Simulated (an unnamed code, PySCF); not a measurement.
Bond stretch in CH (cation, charge +1), singlet.

- MRCISD+Q = unnamed code with FIC MRCISD+Q on CASSCF(4,5)/cc-pVTZ, frozen core
- RKS-M06-2X/6-31G* = PySCF with restricted M06-2X/6-31G*, spherical d
- UMP2/6-31G* = unrestricted MP2 (frozen core)/6-31G*, spherical d (PySCF 2.14.0)

Total energies in hartree (comparable only within one method and basis):

```
R / Å   MRCISD+Q  RKS-M06-2X/6-31G*  UMP2/6-31G*
-----  ---------  -----------------  -----------
0.85   -37.95076          -37.99111    -37.88317
0.92   -37.98857          -38.03122    -37.92257
0.97   -38.00528          -38.04871    -37.93966
1.03   -38.01718          -38.06085    -37.95143
1.07   -38.02137          -38.06491    -37.95525
1.10   -38.02296          -38.06633    -37.95648
1.14   -38.02341          -38.06651    -37.95633
1.18   -38.02230          -38.06514    -37.95454
1.20   -38.02126          -38.06398    -37.95315
1.28   -38.01470          -38.05694    -37.94509
1.35   -38.00674          -38.04846    -37.93584
1.43   -37.99622          -38.03719    -37.92395
1.55   -37.97931          -38.01901    -37.90528
1.70   -37.95853          -37.99662    -37.87597
1.89   -37.93516          -37.97046    -37.85162
2.06   -37.91798          -37.94949    -37.84232
2.32   -37.89860          -37.92215    -37.83674
2.51   -37.88905          -37.90569    -37.83398
2.82   -37.87968          -37.88443    -37.83098
3.06           —          -37.87216    -37.82958
3.44           —          -37.85900    -37.82840
4.00           —          -37.84860    -37.82781
4.52           —          -37.84423    -37.82768
```

A dash means that the run gave no value there, or that the column was ended at a point which the program doubted or which failed a test of continuity chosen for this set; such a test can also cut sound points.

The restricted form behind RKS-M06-2X/6-31G* keeps the bonding electrons paired and can't separate into open-shell fragments. The unrestricted determinant behind UMP2/6-31G* is spin-contaminated at 0.85 to 4.52 Å (<S²> up to 1.1, against 0.00 for a pure singlet).
